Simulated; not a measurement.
A thermal frame of composition Cu11Sn, cell Cu44Sn4, held well above this temperature first [in the run: it was liquid; mean temperature 1534 K (target 1500 K); density 7.51 g/cm³, volume +8 % from the start cell's; mean pressure 0.9 GPa against a target of 0], from MD with PBE at 1500 K. Level of theory: PBE (plane waves, PAW).

```yaml
plane_wave_cutoff: 420 eV
k-points: one point, (1/4, 1/4, 1/4)
Fermi-Dirac width: 0.129 eV
spin: not polarised; no spin-orbit coupling
```

A check of the k-sampling: on the last frame of the same run a denser mesh moved the PBE forces by 0.048 eV/Å rms, the static pressure by 0.09 GPa and the free energy by 0 meV/atom.

```yaml
crystal:
  lattice:
    - [8.97508, 0.00000, 0.00000]
    - [0.00000, 8.97508, 0.00000]
    - [0.00000, 0.00000, 8.97508]
  atoms:
    - { symbol: Cu, position: [0.40566, 0.06163, 0.08240] }
    - { symbol: Cu, position: [0.07734, 0.58962, 0.58997] }
    - { symbol: Cu, position: [0.97214, 0.32742, 0.60188] }
    - { symbol: Cu, position: [0.45179, 0.42484, 0.47466] }
    - { symbol: Cu, position: [0.93995, 0.78001, 0.80516] }
    - { symbol: Cu, position: [0.50140, 0.32362, 0.73928] }
    - { symbol: Cu, position: [0.43448, 0.80345, 0.87841] }
    - { symbol: Cu, position: [0.60810, 0.25348, 0.00819] }
    - { symbol: Cu, position: [0.08195, 0.05089, 0.03580] }
    - { symbol: Cu, position: [0.01450, 0.06936, 0.74031] }
    - { symbol: Cu, position: [0.06209, 0.85544, 0.55956] }
    - { symbol: Cu, position: [0.38266, 0.59647, 0.72134] }
    - { symbol: Cu, position: [0.83842, 0.01035, 0.90825] }
    - { symbol: Cu, position: [0.79376, 0.30220, 0.81425] }
    - { symbol: Cu, position: [0.18795, 0.52720, 0.87900] }
    - { symbol: Cu, position: [0.51068, 0.68751, 0.48742] }
    - { symbol: Cu, position: [0.59472, 0.55070, 0.89692] }
    - { symbol: Cu, position: [0.64478, 0.84136, 0.74564] }
    - { symbol: Cu, position: [0.18647, 0.81917, 0.76487] }
    - { symbol: Cu, position: [0.79731, 0.65140, 0.27723] }
    - { symbol: Cu, position: [0.63424, 0.44165, 0.16296] }
    - { symbol: Cu, position: [0.26211, 0.67552, 0.44916] }
    - { symbol: Cu, position: [0.13039, 0.39869, 0.38975] }
    - { symbol: Cu, position: [0.29451, 0.06509, 0.88635] }
    - { symbol: Cu, position: [0.61522, 0.72968, 0.03297] }
    - { symbol: Cu, position: [0.84541, 0.23944, 0.08741] }
    - { symbol: Cu, position: [0.53674, 0.65925, 0.25820] }
    - { symbol: Cu, position: [0.91119, 0.89377, 0.24359] }
    - { symbol: Cu, position: [0.32788, 0.88630, 0.55642] }
    - { symbol: Cu, position: [0.48760, 0.92520, 0.31559] }
    - { symbol: Cu, position: [0.81399, 0.88011, 0.48272] }
    - { symbol: Cu, position: [0.84281, 0.34808, 0.31007] }
    - { symbol: Cu, position: [0.56079, 0.05618, 0.84209] }
    - { symbol: Cu, position: [0.28187, 0.13502, 0.43956] }
    - { symbol: Cu, position: [0.23666, 0.31594, 0.64918] }
    - { symbol: Cu, position: [0.19677, 0.88296, 0.27350] }
    - { symbol: Cu, position: [0.80048, 0.10225, 0.64366] }
    - { symbol: Cu, position: [0.33077, 0.35726, 0.21213] }
    - { symbol: Cu, position: [0.68328, 0.31857, 0.55300] }
    - { symbol: Cu, position: [0.51487, 0.11073, 0.56799] }
    - { symbol: Cu, position: [0.05999, 0.29005, 0.88182] }
    - { symbol: Cu, position: [0.09966, 0.34124, 0.14234] }
    - { symbol: Cu, position: [0.66859, 0.95916, 0.14284] }
    - { symbol: Cu, position: [0.57372, 0.19389, 0.30564] }
    - { symbol: Sn, position: [0.23544, 0.62627, 0.14043] }
    - { symbol: Sn, position: [0.78805, 0.55511, 0.68268] }
    - { symbol: Sn, position: [0.01930, 0.11519, 0.37283] }
    - { symbol: Sn, position: [0.92325, 0.56800, 0.01641] }
```

Give the forces on atoms 5, 17, 20, 24, 27, 28, 36, 40, 41, 42 (eV/Å), the static pressure (no kinetic part).


```csv
atom,Fx Fy Fz
Cu5,-1.039 0.030 -0.280
Cu17,-0.704 -3.392 -1.975
Cu20,0.220 -0.054 0.265
Cu24,-1.987 0.261 -4.285
Cu27,-1.238 -0.304 -1.438
Cu28,0.453 -0.313 -1.329
Cu36,0.164 0.502 0.156
Cu40,0.103 -0.678 -0.020
Cu41,0.080 -0.102 -0.176
Cu42,-1.757 -0.396 -1.149
```
- static pressure (no kinetic part) = 1.49 GPa
